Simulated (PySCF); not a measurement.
Delta-SCF ions had no search for a lower state. Excitations are Tamm–Dancoff values on a coarser integration grid. The basis has no diffuse functions, so Rydberg states are missing or too high.

## C2H5B, SMILES `C=BC` (charge 0, multiplicity 1)

Level of theory: PBE-D3(BJ)/def2-TZVP // B3LYP-D3(BJ)/def2-TZVP run with PySCF 2.14.0.

```json
{
  "HOMO": "-5.08 eV",
  "dipole_moment": "1.67 D",
  "LUMO": "-1.68 eV",
  "HOMO–LUMO gap": "3.40 eV",
  "S1 excitation (TDA)": "3.44 eV",
  "S1 oscillator strength": "0.000",
  "brightest of the four lowest singlets (TDA)": "6.87 eV",
  "T1 excitation (TDA)": "3.01 eV",
  "S1–T1 gap (TDA)": "0.44 eV",
  "vertical ionisation energy (Delta-SCF)": "8.56 eV",
  "total_energy": "-103.9010 Ha",
  "cost": "about 26 core-seconds (a rough figure)"
}
```

```xyz
8

C      1.5567    -0.4659    -0.0470
B      0.2339    -0.0833     0.0234
C     -1.2253     0.3595     0.0600
H      2.0399    -1.0526     0.7264
H      2.1952    -0.2016    -0.8829
H     -1.4505     1.0341     0.8884
H     -1.9270    -0.4769     0.0736
H     -1.4142     0.9172    -0.8661
```
